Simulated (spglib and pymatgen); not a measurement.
Space group C2/m (No. 12); a = 7.489 Å, b = 3.662 Å, c = 6.507 Å, α = γ = 90.00°, β = 96.41°

```
atom  site  symmetry       x       y       z
----  ----  --------  ------  ------  ------
Cr      2a       2/m  0.0000  0.0000  0.0000
Br      4i         m  0.1458  0.5000  0.2332
```

Problem. How many optical modes are there at Γ, of which symmetry, and which show in IR and Raman spectra?

Solution. Point group 2/m, 3 atoms in the primitive cell, 9 modes. Γ = 2Ag + Bg + 2Au + 4Bu. Acoustic: Au + 2Bu. IR active: Au + 2Bu. Raman active: 2Ag + Bg. Silent: none. (Labels as in phonopy's character tables, standard setting.)

The structure is the DFT-relaxed one (GGA, GGA+U or r2SCAN) of Materials Project entry mp-567624. Worked out with spglib and pymatgen to 0.01 Å.
